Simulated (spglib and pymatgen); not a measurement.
Simulated powder pattern, Cu Kα1, λ = 1.54056 Å (kinematic, ideal powder, no thermal factors, no anomalous dispersion; the 14 strongest lines at most, above 1 %, up to 2θ = 90°):

| 2θ (°) | I/Imax (%) |
|---|---|
| 22.36 | 18 |
| 22.89 | 35 |
| 25.38 | 12 |
| 25.85 | 21 |
| 32.49 | 28 |
| 32.93 | 35 |
| 33.30 | 100 |
| 35.95 | 15 |
| 39.56 | 28 |
| 40.52 | 23 |
| 51.83 | 13 |
| 53.16 | 18 |
| 63.44 | 12 |
| 69.13 | 12 |

Q: To which candidate does the pattern belong?
A. LiEuP, Pnma (No. 62), a = 7.2602 Å, b = 4.3227 Å, c = 7.7891 Å, α = β = γ = 90.00°
B. LiAsF6, R-3, hexagonal axes (No. 148), a = b = 4.8863 Å, c = 12.9721 Å, α = β = 90.00°, γ = 120.00°
C. LiEuAs, Pnma (No. 62), a = 7.4526 Å, b = 4.4494 Å, c = 7.9468 Å, α = β = γ = 90.00°
D. Eu(AsRh)2, I4/mmm (No. 139), a = b = 4.0175 Å, c = 11.9271 Å, α = β = γ = 90.00°

A: C, LiEuAs, Pnma (No. 62), a = 7.4526 Å, b = 4.4494 Å, c = 7.9468 Å, α = β = γ = 90.00°

Other candidates: LiAsF6, DFT-relaxed, Materials Project mp-9144; Eu(AsRh)2, DFT-relaxed, Materials Project mp-638841; LiEuP, DFT-relaxed, Materials Project mp-1211143.

The structure is the DFT-relaxed one (GGA, GGA+U or r2SCAN) of Materials Project entry mp-1095352. (spglib and pymatgen; tolerance 0.01 Å.)
